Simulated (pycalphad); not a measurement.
CALPHAD calculation (pycalphad, COST 507 light-alloy database (1999)), 1 atm. No gas phase is included, though pure Zn would boil below 1450 K. The data set is of 1999 and partly superseded. Kinetics are ignored, which matters at the lower temperatures.

Question: How does the equilibrium phase assembly of Cu-2.5Zn (at.%) change on cooling from 1450 K to 370 K?

Answer: 
| T (K) | phases above | phases below |
|---|---|---|
| 1349.0 | LIQUID | FCC_A1 + LIQUID |
| 1345.6 | FCC_A1 + LIQUID | FCC_A1 |
Changes were sought between steps of 40 K, so a narrower field can be missed.

FCC_A1 is fcc.
